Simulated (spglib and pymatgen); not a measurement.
Y2In8Co in P4/mmm

Space group P4/mmm (No. 123); a = b = 4.6707 Å, c = 11.9537 Å, α = β = γ = 90.00°

```tsv
atom	site	symmetry	x	y	z
Y	2g	4mm	0.0000	0.0000	0.3062
In	4i	2mm.	0.0000	0.5000	0.1196
In	2e	mmm.	0.0000	0.5000	0.5000
In	2h	4mm	0.5000	0.5000	0.3022
Co	1a	4/mmm	0.0000	0.0000	0.0000
```

Task: Expand the sites to the full conventional cell.

Result: 11 atoms, in fractional coordinates:

```
atom       x       y       z
----  ------  ------  ------
Y     0.0000  0.0000  0.3062
Y     0.0000  0.0000  0.6938
In    0.0000  0.5000  0.1196
In    0.0000  0.5000  0.8804
In    0.5000  0.0000  0.1196
In    0.5000  0.0000  0.8804
In    0.0000  0.5000  0.5000
In    0.5000  0.0000  0.5000
In    0.5000  0.5000  0.3022
In    0.5000  0.5000  0.6978
Co    0.0000  0.0000  0.0000
```

Structure: Materials Project mp-1101092, relaxed with DFT. (spglib and pymatgen; tolerance 0.01 Å.)
